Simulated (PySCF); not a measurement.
Gas-phase reaction: GaH2Cl → GaH + H + Cl

Method: PySCF energies plus ideal-gas RRHO corrections (1 bar). † marks an energy on the PBE0/def2-TZVP geometry and frequencies; other levels use their own. MP2 and CCSD(T) freeze the core. 6-31G* has spherical d functions here. Open shells (unrestricted): H (multiplicity 2), Cl (multiplicity 2, electronic degeneracy 6); the rest are closed-shell singlets. Spin-orbit splitting is ignored; it lowers the true energy and changes the entropy of Cl. B3LYP is the form with VWN-RPA correlation. Ga: all electrons, no relativistic terms. GaH2Cl, GaH: computed as isolated molecules; such fragments, hydroxides, amides, oligomers or adducts are transient or little studied in the gas. MP2 isn't extrapolated to the basis-set limit; its ΔH°(298 K) is 609.7 kJ in def2-SVP and 640.3 kJ in def2-TZVPP. CCSD(T) isn't extrapolated to the basis-set limit; its ΔH°(298 K) is 591.1 kJ in def2-SVP and 620.0 kJ in def2-TZVPP. The harmonic model lacks anharmonicity and excited electronic states, which grow with temperature; levels with a mode under 35 cm⁻¹ are left out.

ΔH° and ΔS° at 298 K: B3LYP/6-31G* 582 kJ, 218 J/K; CCSD(T)/def2-TZVPP† 620 kJ, 218 J/K; MP2/def2-TZVPP† 640 kJ, 218 J/K; PBE/def2-SVP 617 kJ, 218 J/K; PBE/def2-TZVP† 614 kJ, 218 J/K; PBE0/def2-TZVP 619 kJ, 218 J/K.

With the heat capacities included, give log10 K (1 bar) at 600, 800, 1600, 1800, 2000 K from B3LYP/6-31G*, CCSD(T)/def2-TZVPP†, MP2/def2-TZVPP†, PBE/def2-SVP, PBE/def2-TZVP†, PBE0/def2-TZVP.


| T (K) | B3LYP/6-31G* | CCSD(T)/def2-TZVPP† | MP2/def2-TZVPP† | PBE/def2-SVP | PBE/def2-TZVP† | PBE0/def2-TZVP |
|---|---|---|---|---|---|---|
| 600 | -39.1 | -42.4 | -44.2 | -42.2 | -41.9 | -42.4 |
| 800 | -26.4 | -28.8 | -30.2 | -28.7 | -28.4 | -28.8 |
| 1600 | -7.2 | -8.4 | -9.1 | -8.4 | -8.2 | -8.4 |
| 1800 | -5.0 | -6.1 | -6.7 | -6.1 | -5.9 | -6.1 |
| 2000 | -3.3 | -4.3 | -4.8 | -4.3 | -4.1 | -4.3 |
